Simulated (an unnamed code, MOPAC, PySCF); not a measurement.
Two conformers of C3H8O2 (SMILES COCCO), B3LYP-D3(BJ)/def2-TZVP minima.
Conformer 1 (charge 0, multiplicity 1, Z-matrix in Å and degrees):
```
C
H 1 1.0984
H 1 1.0994 2 108.43
O 1 1.4174 2 109.99 3 120.99
C 4 1.4111 1 113.35 2 -54.90
H 5 1.0888 4 107.43 1 179.42
H 5 1.0971 6 109.17 4 120.83
H 5 1.0972 6 109.04 7 118.44
C 1 1.5124 2 110.05 3 -120.90
H 9 1.0910 1 109.72 2 60.13
H 9 1.0973 10 108.22 1 -119.06
O 9 1.4180 10 106.94 11 -119.58
H 12 0.9651 9 106.69 10 -171.42
```
Conformer 2 (charge 0, multiplicity 1):
```xyz
13

C     -2.119    -0.052    -0.020
O     -0.926     0.541     0.444
C      0.217    -0.246     0.190
C      1.428     0.474     0.760
O      2.623    -0.267     0.551
H     -2.935     0.627     0.222
H     -2.300    -1.019     0.466
H     -2.092    -0.208    -1.106
H      0.345    -0.399    -0.894
H      0.123    -1.238     0.654
H      1.317     0.579     1.839
H      1.493     1.479     0.330
H      2.825    -0.272    -0.390
```

No zero-point or thermal terms.

The state that AM1 reach isn't checked.

Codes used: unnamed code (Gaussian basis) for Hartree–Fock, density functionals and correlated methods; MOPAC for AM1 (differences of heats of formation); PySCF for the dispersion terms. Values without a source in brackets are computed.

Task: One of these levels gives 14.9 kJ/mol for the electronic energy of conformer 2 less that of conformer 1. Name it.
A. SVWN5/def2-TZVPP
B. PBE-D3(BJ)/def2-TZVPP
C. AM1

Result: A, SVWN5/def2-TZVPP. The others give 7.5 (AM1), 11.7 (PBE-D3(BJ)/def2-TZVPP)

The unnamed code is a quantum-chemistry and plane-wave program.
